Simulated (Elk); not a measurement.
# Cost against accuracy: rgkmax for BPt (P1, 2 atoms in the cell)

```
BPt
1.0
    0.00000     2.31592     2.31592
    2.31592     0.00000     2.31592
    2.31592     2.31592     0.00000
B Pt
1 1
Direct
  0.00495   0.00290   0.99157
  0.49505   0.49710   0.50843
```

Level of theory: PBE, all-electron FP-LAPW, Elk's shipped species files, APW+lo basis with extra local orbitals (Elk 10.2.4).

Base settings: xctype = 20; rgkmax = 7.5; stype = 3; swidth = 0.00499791 Ha; ngridk = 6 6 6; gmaxvr = 14 1/bohr; nxlo = 2; lorbcnd = true; rmtscf = 0.88; lmaxi = 3.

Misses are taken against the tightest run, 8.55, which need not be fully converged itself. The energy is the free energy per atom.

Core times come from one kind of shared machine and are given to one figure; runs under 30 s give none.

The starting cell was generated: these elements placed on a structure prototype, without a prior relaxation; it need not be a known phase or ordering of this composition. Its atoms were displaced at random. Spin polarisation is off. Values depend on the basis (sphere radii, cutoffs, local orbitals), which need not be converged.

The runs (rgkmax): 4.74 | 5.3 | 5.81 | 6.27 | 6.71 | 7.12 | 7.5 | 8.04 | 8.55.

Q: Which is the coarsest setting among those run that, with all tighter ones, holds the energy within 20 meV/atom of the reference, and what does it save?

A: 7.5, off by 16 meV/atom; its saving against the reference is no more than about a factor of 2 in time.

Q: Which is the coarsest setting among those run that, with all tighter ones, holds the energy within 10 meV/atom of the reference, and what does it save?

A: 8.04, off by 4.0 meV/atom; its saving against the reference is no more than about a factor of 2 in time.

Q: What does the step from 5.3 to 8.04 buy?

A: It takes the miss in the energy from 770 to 4.0 meV/atom, for roughly 2 times the time.

| rgkmax | energy less reference (meV/atom) | core time / reference (rough) |
|---|---|---|
| 4.74 | 1660.85 | 0.3 |
| 5.3 | 771.46 | 0.3 |
| 5.81 | 347.90 | 0.4 |
| 6.27 | 142.54 | 0.5 |
| 6.71 | 65.50 | 0.5 |
| 7.12 | 32.48 | 0.6 |
| 7.5 | 15.61 | 0.8 |
| 8.04 | 3.98 | 0.8 |
| 8.55 | 0.00 | 1 |

The last two settings still differ by 4.0 meV/atom, so the table cannot show that the reference is converged.
